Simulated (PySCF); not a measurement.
These are PySCF with PBE-D3(BJ)/def2-TZVP // TPSS-D3(BJ)/def2-SVP values and carry that method's errors. Isolated molecules, 0 K electronic values unless said otherwise. One relaxed conformer stands for a flexible species; it need not be the lowest. 

Reference species: [Zn(NH2)(Cl)] (neutral, multiplicity 1).

The coordination number is 2. The charge on the central atom (Mulliken) is 0.43 e. The mean distance from the central atom to its bonded neighbours is 1.971 Å.

After one change: the coordination number stays essentially unchanged; the charge on the central atom (Mulliken) rises by 0.12 e; the mean distance from the central atom to its bonded neighbours decreases by 0.186 Å.

**Question.** Name the change that produced these shifts. The new species is one of these.
A) [Zn(NH2)(Br)]
B) [Zn(NH2)(N(CH3)2)]
C) [Zn(NH2)(F)]
D) [Zn(NH2)(CH3)]

**Answer.** C, [Zn(NH2)(F)]
